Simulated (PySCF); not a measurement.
All values below come from PBE-D3(BJ)/def2-TZVP // r2SCAN-D4/def2-SVP run with PySCF 2.14.0. Isolated molecules, 0 K electronic values unless said otherwise. One relaxed conformer stands for a flexible species; it need not be the lowest. Delta-SCF ions had no search for a lower state. 

Reference species (SMILES): `Bc1c(C#N)ccc2c1scc2` (neutral, multiplicity 1).

The HOMO–LUMO gap is 2.51 eV and the HOMO comes out as -6.16 eV. The vertical ionisation energy (Delta-SCF) comes out as 8.47 eV.

Changed species: `Bc1cc2cc(C#N)ccc2s1`.

Q: Give the shifts of the HOMO–LUMO gap, HOMO and vertical ionisation energy (Delta-SCF).

A: the HOMO–LUMO gap rises by 0.14 eV, to 2.65 eV; the HOMO falls by 0.11 eV, to -6.27 eV; the vertical ionisation energy (Delta-SCF) goes up by 0.08 eV, to 8.55 eV.
